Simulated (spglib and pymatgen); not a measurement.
# ScNiC₂: a form to analyse

ScNiC2: tetragonal, a = 3.3734 Å, b = 3.3734 Å, c = 7.2526 Å, α = 90.00°, β = 90.00°, γ = 90.00°.

Question: Compute d for (-2 3 -1) and (221) and their interplanar angle.

Answer: d(-2 3 -1) = 0.928 Å, d(221) = 1.177 Å, angle between normals 80.1°; both lie in the zone [1 0 -2].

Question: Compute d for (213) and (2 3 -1) and their interplanar angle.

Answer: d(213) = 1.280 Å, d(2 3 -1) = 0.928 Å, angle between normals 48.5°; both lie in the zone [-5 4 2].

Question: Give the spacings of the planes (100) and (3 -1 -2) and the angle between them.

Answer: d(100) = 3.373 Å, d(3 -1 -2) = 1.023 Å, angle between normals 24.5°; both lie in the zone [0 2 -1].

The structure is the DFT-relaxed one (GGA, GGA+U or r2SCAN) of Materials Project entry mp-1086667. By spglib and pymatgen, symprec 0.01 Å.
